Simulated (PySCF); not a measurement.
Gas-phase reaction: 2 B₃O₃H₃ ⇌ 6 BO + 3 H₂

Energies from PySCF, thermal terms from the rigid-rotor harmonic-oscillator model, ideal gas at 1 bar. The comparison is the NASA 1993 polynomial table, which mixes measured and estimated data. After a fit of one offset per element over all species, the range-separated, M06-2X, PBE0/def2-QZVP and CCSD(T)/def2-TZVPP enthalpies, where run, lie to one side of the table for B₃O₃H₃ (+31 kJ/mol), BO (+18 kJ/mol): a fault of the table's entry, another state or a shared error of the levels is possible; this was not checked at source. † marks an energy on the PBE0/def2-TZVP geometry and frequencies; other levels use their own. 6-31G* has spherical d functions here. Open shells (unrestricted): BO (multiplicity 2); the rest are closed-shell singlets. The table's entry may be an old estimate for B₃O₃H₃, BO (not checked at source).

HF/6-31G* gives ΔH°(298 K) = 2263.8 kJ.

Q: What does PBE/def2-TZVP† give, and where does the table lie?

A: PBE/def2-TZVP†: 2324.7 kJ. Table: 2435.1 kJ.
